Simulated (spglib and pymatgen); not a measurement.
Total pair distribution g(r) of the ideal crystal, all pairs weighted alike, broadened by a Gaussian of σ = 0.08 Å:

```
r (Å) | g(r)
      1.6 |  0.00
      1.7 |  0.01
      1.8 | ## 0.18
      1.9 | ############# 1.30
      2.0 | ########################### 2.78
      2.1 | ####################### 2.43
      2.2 | ####### 0.72
      2.3 | # 0.07
      2.4 | ### 0.36
      2.5 | ############ 1.25
      2.6 | ########### 1.10
      2.7 | ########## 1.00
      2.8 | ############ 1.27
      2.9 | ######## 0.80
      3.0 | ######### 0.93
      3.1 | ###### 0.59
      3.2 | ### 0.33
      3.3 | ################# 1.73
      3.4 | ############################## 3.11
      3.5 | ############# 1.36
      3.6 | ## 0.19
      3.7 | ### 0.28
      3.8 | ###### 0.62
      3.9 | ################ 1.68
      4.0 | ################# 1.77
      4.1 | ###### 0.58
      4.2 | ###### 0.60
      4.3 | ############ 1.27
      4.4 | ############ 1.28
      4.5 | ####### 0.72
      4.6 | ###### 0.63
      4.7 | ########## 1.03
      4.8 | ######## 0.86
      4.9 | ### 0.29
      5.0 | ##### 0.52
      5.1 | ############ 1.24
      5.2 | ################## 1.84
      5.3 | ############ 1.25
      5.4 | ######## 0.78
      5.5 | ######## 0.85
      5.6 | ######### 0.89
      5.7 | ######### 0.91
      5.8 | ############## 1.45
      5.9 | ################# 1.75
      6.0 | ######## 0.86
```

To which candidate does the pair distribution belong?
A) Ho3AlC, Pm-3m (No. 221), a = b = c = 4.8381 Å, α = β = γ = 90.00°
B) Ho(AlC)3, P6₃/mmc (No. 194), a = b = 3.4086 Å, c = 17.2054 Å, α = β = 90.00°, γ = 120.00°
C) Ho2AlNi2, Immm (No. 71), a = 4.1510 Å, b = 5.3402 Å, c = 8.2053 Å, α = β = γ = 90.00°
D) Ho(AlGe)2, P-3m1 (No. 164), a = b = 4.2262 Å, c = 6.5948 Å, α = β = 90.00°, γ = 120.00°

B, Ho(AlC)3, P6₃/mmc (No. 194), a = b = 3.4086 Å, c = 17.2054 Å, α = β = 90.00°, γ = 120.00°

Other candidates: Ho2AlNi2, DFT-relaxed, Materials Project mp-1069801; Ho3AlC, DFT-relaxed, Materials Project mp-29677; Ho(AlGe)2, DFT-relaxed, Materials Project mp-1207012.

Coordinates from mp-973634 of the Materials Project (computed, not measured). (spglib and pymatgen; tolerance 0.01 Å.)
